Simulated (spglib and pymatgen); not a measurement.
## NaSbF₄ in P2₁/c

```cif
data_F16Na4Sb4
_chemical_formula_sum 'Na4 Sb4 F16'
_space_group_name_H-M_alt 'P21/c'
_space_group_IT_number 14
_space_group_name_Hall '-P 2ybc'
_cell_length_a 7.97903
_cell_length_b 5.45371
_cell_length_c 8.40981
_cell_angle_alpha 90.000
_cell_angle_beta 94.991
_cell_angle_gamma 90.000
loop_
_space_group_symop_operation_xyz
  'x, y, z'
  '-x, -y, -z'
  '-x, y+1/2, -z+1/2'
  'x, -y+1/2, z+1/2'
loop_
_atom_site_label
_atom_site_type_symbol
_atom_site_symmetry_multiplicity
_atom_site_Wyckoff_symbol
_atom_site_fract_x
_atom_site_fract_y
_atom_site_fract_z
_atom_site_occupancy
Na1 Na 4 e 0.13423 0.70867 0.16317 1
Sb1 Sb 4 e 0.33508 0.21110 0.36549 1
F1 F 4 e 0.82557 0.43061 0.08440 1
F2 F 4 e 0.11810 0.38804 0.33806 1
F3 F 4 e 0.60710 0.01356 0.27449 1
F4 F 4 e 0.27679 0.07108 0.15121 1
```

Do the factor-group analysis of the Γ-point phonons.

Point group 2/m, 24 atoms in the primitive cell, 72 modes. Γ = 18Ag + 18Bg + 18Au + 18Bu. Acoustic: Au + 2Bu. IR active: 17Au + 16Bu. Raman active: 18Ag + 18Bg. Silent: none. (Labels as in phonopy's character tables, standard setting.)

The structure is the DFT-relaxed one (GGA, GGA+U or r2SCAN) of Materials Project entry mp-29269. By spglib and pymatgen, symprec 0.01 Å.
